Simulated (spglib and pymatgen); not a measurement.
Film: CdCu2SnS4, I-42m (No. 121), a = b = 5.6183 Å, c = 10.9867 Å, α = β = γ = 90.00°.

Substrate: AlN, P6₃mc (No. 186), a = b = 3.1286 Å, c = 5.0170 Å, α = β = 90.00°, γ = 120.00°; face (100).

### Question
Find a small coincidence cell for low-index faces of CdCu2SnS4 on AlN (100), and its misfit.

### Answer
Several could match; the one computed here: lattice matching after Zur and McGill, cells up to 250 Å², about 3 % in length and 1 % in angle, strain as put on the film; geometry alone, chemistry at the interface ignored.

```json
[
 {"film face": "(001)", "film meshes": "none", "substrate meshes": "–", "area (Å²)": "–", "side 1 (Å)": "–", "side 2 (Å)": "–", "angle (°)": "–", "strain 1 (%)": "–", "strain 2 (%)": "–"},
 {"film face": "(100)", "film meshes": "none", "substrate meshes": "–", "area (Å²)": "–", "side 1 (Å)": "–", "side 2 (Å)": "–", "angle (°)": "–", "strain 1 (%)": "–", "strain 2 (%)": "–"},
 {"film face": "(110)", "film meshes": "none", "substrate meshes": "–", "area (Å²)": "–", "side 1 (Å)": "–", "side 2 (Å)": "–", "angle (°)": "–", "strain 1 (%)": "–", "strain 2 (%)": "–"},
 {"film face": "(101)", "film meshes": "5", "substrate meshes": "11", "area (Å²)": "172.7", "side 1 (Å)": "10.64", "side 2 (Å)": "16.30", "angle (°)": "84.4", "strain 1 (%)": "+1.9", "strain 2 (%)": "-2.3"}
]
```

AlN: The structure is the DFT-relaxed one (GGA, GGA+U or r2SCAN) of Materials Project entry mp-661.

Coordinates from mp-1078292 of the Materials Project (computed, not measured). (spglib and pymatgen; tolerance 0.01 Å.)
